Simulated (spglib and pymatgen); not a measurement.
Film: Al3Ni, Pnma (No. 62), a = 6.5589 Å, b = 7.3043 Å, c = 4.7706 Å, α = β = γ = 90.00°.

Substrate: SrTiO3, Pm-3m (No. 221), a = b = c = 3.9127 Å, α = β = γ = 90.00°; face (110).

Problem. How well do low-index faces of Al3Ni match SrTiO3 (110)? Give a small common cell within about 3 % in length and 1 % in angle.

Solution. Several could match; the one computed here: lattice matching after Zur and McGill, cells up to 250 Å², about 3 % in length and 1 % in angle, strain as put on the film; geometry alone, chemistry at the interface ignored.

```
film face  film meshes  substrate meshes  area (Å²)  side 1 (Å)  side 2 (Å)  angle (°)  strain 1 (%)  strain 2 (%)
---------  -----------  ----------------  ---------  ----------  ----------  ---------  ------------  ------------
(100)                5                 8      173.2       11.74       15.65       70.5          -2.3          +1.8
(010)             none                 –          –           –           –          –             –             –
(001)             none                 –          –           –           –          –             –             –
(110)             none                 –          –           –           –          –             –             –
```

SrTiO3: Structure: Materials Project mp-5229, relaxed with DFT.

Structure: Materials Project mp-622209, relaxed with DFT. Worked out with spglib and pymatgen to 0.01 Å.
